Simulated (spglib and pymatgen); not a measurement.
**Ti(CrS2)2 in Cm**

Space group Cm (No. 8); a = 12.745 Å, b = 3.451 Å, c = 6.040 Å, α = γ = 90.00°, β = 116.38°

```
atom  site  symmetry       x       y       z
----  ----  --------  ------  ------  ------
Ti      2a         m  0.2418  0.0000  0.2174
Cr      2a         m  0.2615  0.5000  0.7826
Cr      2a         m  0.4960  0.0000  0.4960
S       2a         m  0.3667  0.5000  0.5269
S       2a         m  0.1325  0.0000  0.4826
S       2a         m  0.3806  0.0000  0.0478
S       2a         m  0.1209  0.5000  0.9467
```

Expand the sites to the full conventional cell.

14 atoms, in fractional coordinates:

| atom | x | y | z |
|---|---|---|---|
| Ti | 0.2418 | 0.0000 | 0.2174 |
| Ti | 0.7418 | 0.5000 | 0.2174 |
| Cr | 0.2615 | 0.5000 | 0.7826 |
| Cr | 0.7615 | 0.0000 | 0.7826 |
| Cr | 0.4960 | 0.0000 | 0.4960 |
| Cr | 0.9960 | 0.5000 | 0.4960 |
| S | 0.3667 | 0.5000 | 0.5269 |
| S | 0.8667 | 0.0000 | 0.5269 |
| S | 0.1325 | 0.0000 | 0.4826 |
| S | 0.6325 | 0.5000 | 0.4826 |
| S | 0.3806 | 0.0000 | 0.0478 |
| S | 0.8806 | 0.5000 | 0.0478 |
| S | 0.1209 | 0.5000 | 0.9467 |
| S | 0.6209 | 0.0000 | 0.9467 |

Structure: Materials Project mp-1217360, relaxed with DFT. Analysis: spglib and pymatgen, 0.01 Å.
